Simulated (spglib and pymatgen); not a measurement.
Simulated powder pattern, Fe Kα, λ = 1.93735 Å (kinematic, ideal powder, no thermal factors, no anomalous dispersion; the 14 strongest lines at most, above 1 %, up to 2θ = 90°):

```
2θ (°)  I/Imax (%)
------  ----------
16.78           57
17.93          100
29.40           35
29.97           22
33.94           27
36.21           36
37.86           60
41.97           39
45.23           46
47.31           39
49.06           44
50.47           62
75.55           18
76.57           19
```

To which candidate does the pattern belong?
A) Tl(CoSe)2, I4/mmm (No. 139), a = b = 3.8646 Å, c = 13.6210 Å, α = β = γ = 90.00°
B) K2CoSe2, Ibam (No. 72), a = 7.0374 Å, b = 13.2752 Å, c = 6.2348 Å, α = β = γ = 90.00°
C) Co2NiSe4, C2/m (No. 12), a = 12.2258 Å, b = 3.5439 Å, c = 6.1183 Å, α = γ = 90.00°, β = 119.19°
D) Rb(CoSe)2, I4/mmm (No. 139), a = b = 3.9174 Å, c = 13.9522 Å, α = β = γ = 90.00°

B, K2CoSe2, Ibam (No. 72), a = 7.0374 Å, b = 13.2752 Å, c = 6.2348 Å, α = β = γ = 90.00°

Other candidates: Rb(CoSe)2, DFT-relaxed, Materials Project mp-570091; Tl(CoSe)2, DFT-relaxed, Materials Project mp-4475; Co2NiSe4, DFT-relaxed, Materials Project mp-1025190.

Structure: Materials Project mp-8768, relaxed with DFT. Worked out with spglib and pymatgen to 0.01 Å.
